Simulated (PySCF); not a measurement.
Gas-phase reaction: GeH₄ + Cl₂ → GeH₂Cl₂ + H₂

Method: PySCF energies plus ideal-gas RRHO corrections (1 bar). † marks an energy on the PBE0/def2-TZVP geometry and frequencies; other levels use their own. MP2 freezes the core. 6-31G* has spherical d functions here. All species are closed-shell singlets. B3LYP is the form with VWN-RPA correlation. Ge: all electrons, no relativistic terms. MP2 isn't extrapolated to the basis-set limit.

MP2/def2-SVP† gives ΔH°(298 K) = -320 kJ.

### Question
What do ωB97M-V/def2-TZVP†, PBE/def2-TZVP†, B3LYP/6-31G* give?

### Answer
ωB97M-V/def2-TZVP†: -296 kJ; PBE/def2-TZVP†: -279 kJ; B3LYP/6-31G*: -295 kJ. For scale, ΔH°(298 K) is -320 kJ at this level, -296 kJ at ωB97M-V/def2-TZVP†, and runs from -322 to -265 kJ over the 20 levels computed.
